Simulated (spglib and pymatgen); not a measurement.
Simulated powder pattern, Co Kα, λ = 1.79026 Å (kinematic, ideal powder, no thermal factors, no anomalous dispersion; the 14 strongest lines at most, above 1 %, up to 2θ = 90°):

```json
[
 {"2θ (°)": "20.90", "I/Imax (%)": "15"},
 {"2θ (°)": "28.69", "I/Imax (%)": "21"},
 {"2θ (°)": "34.16", "I/Imax (%)": "63"},
 {"2θ (°)": "34.53", "I/Imax (%)": "100"},
 {"2θ (°)": "40.23", "I/Imax (%)": "10"},
 {"2θ (°)": "45.48", "I/Imax (%)": "15"},
 {"2θ (°)": "49.36", "I/Imax (%)": "34"},
 {"2θ (°)": "53.65", "I/Imax (%)": "16"},
 {"2θ (°)": "61.63", "I/Imax (%)": "23"},
 {"2θ (°)": "61.86", "I/Imax (%)": "19"},
 {"2θ (°)": "65.38", "I/Imax (%)": "13"},
 {"2θ (°)": "72.81", "I/Imax (%)": "18"},
 {"2θ (°)": "76.09", "I/Imax (%)": "13"},
 {"2θ (°)": "82.94", "I/Imax (%)": "11"}
]
```

### Question
To which candidate does the pattern belong?
A. Ba3LaIrRuO9, P6₃mc (No. 186), a = b = 6.0048 Å, c = 15.2290 Å, α = β = 90.00°, γ = 120.00°
B. Ba3PrIrRuO9, P6₃mc (No. 186), a = b = 6.0328 Å, c = 15.0076 Å, α = β = 90.00°, γ = 120.00°
C. Ba3SmIrRuO9, P6₃mc (No. 186), a = b = 5.9501 Å, c = 14.7234 Å, α = β = 90.00°, γ = 120.00°
D. Ba3TbIrRuO9, P6₃mc (No. 186), a = b = 5.9610 Å, c = 14.7757 Å, α = β = 90.00°, γ = 120.00°

### Answer
B, Ba3PrIrRuO9, P6₃mc (No. 186), a = b = 6.0328 Å, c = 15.0076 Å, α = β = 90.00°, γ = 120.00°

Other candidates: Ba3LaIrRuO9, DFT-relaxed, Materials Project mp-1228246; Ba3SmIrRuO9, DFT-relaxed, Materials Project mp-1228168; Ba3TbIrRuO9, DFT-relaxed, Materials Project mp-1228219.

Coordinates from mp-1228216 of the Materials Project (computed, not measured). (spglib and pymatgen; tolerance 0.01 Å.)
